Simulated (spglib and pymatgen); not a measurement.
An unreduced description of a crystal follows.

```xyz
36
Lattice="18.7334 -4.5425 6.3020 -0.0244 16.4508 -10.9315 8.4787 7.1304 -0.5426" Properties=species:S:1:pos:R:3 pbc="T T T"
Ir     3.9864    16.1008    -9.6633
Ir     8.3935     7.2675    -1.6220
Ir     7.7733    11.0499    -4.4391
Ir    18.7177     3.9468     2.6988
Ir    14.0188    -0.5962     3.3920
Ir    14.0381    12.1787    -5.0780
Ir    18.7542     7.9092     0.0867
Ir     7.8098    15.0123    -7.0512
Ir     3.0842     3.3938    -1.6748
Ir    18.1340    11.6916    -2.7304
Ir     4.0300    12.4249    -7.2018
Ir    14.9647     8.4349    -2.1351
Pr     7.1963    17.7083    -9.1439
Pr    19.3068    17.7016    -6.1400
Pr     5.6908     8.2065    -3.5810
Pr     6.4226     4.7930    -0.9536
Pr    12.3580     3.6222    -0.2288
Pr    10.6243    16.5622    -6.6890
Pr    15.9032     2.3969     2.3366
Pr    20.1049    14.1661    -3.3988
Sb    14.5284     6.1244    -0.8171
Sb     3.5205     5.7043    -2.9928
Sb    17.5886     5.6623     1.0021
Sb    16.5115    12.9921    -4.3955
Sb    12.6501    -2.6944     4.1082
Sb     4.4854     1.9252    -0.0075
Sb    10.0656    19.4443    -8.8781
Sb     9.2162     9.4978    -2.6958
Sb     8.9389    13.2968    -5.3545
Sb    16.4374    15.9655    -6.4057
Sb    12.6871     0.9308     1.7202
Sb    17.3113     9.4613    -1.6566
Sb    13.5635     9.9035    -3.8024
Sb     5.3988    14.5231    -7.9180
Sb    10.0161     5.9670     0.0431
Sb     5.3617    10.8979    -5.5301
```

**Question.** Reduce this cell to its standard setting and name the space group.

**Answer.** Orthorhombic, point group mmm, Pearson symbol oP36; the primitive cell holds 36 atoms. Sites, in one of the equivalent choices of origin:

Space group Pnma (No. 62); a = 16.3432 Å, b = 4.6005 Å, c = 11.0916 Å, α = β = γ = 90.00°

```
atom  site  symmetry       x       y       z
----  ----  --------  ------  ------  ------
Pr      4c       .m.  0.0067  0.2500  0.7515
Pr      4c       .m.  0.2487  0.7500  0.4105
Sb      4c       .m.  0.1497  0.2500  0.2244
Sb      4c       .m.  0.2102  0.2500  0.6133
Sb      4c       .m.  0.3945  0.2500  0.4372
Sb      4c       .m.  0.4315  0.2500  0.0524
Ir      4c       .m.  0.0563  0.2500  0.0337
Ir      4c       .m.  0.0922  0.2500  0.4435
Ir      4c       .m.  0.3176  0.2500  0.2226
```

Structure: Materials Project mp-1202719, relaxed with DFT. Analysis: spglib and pymatgen, 0.01 Å.
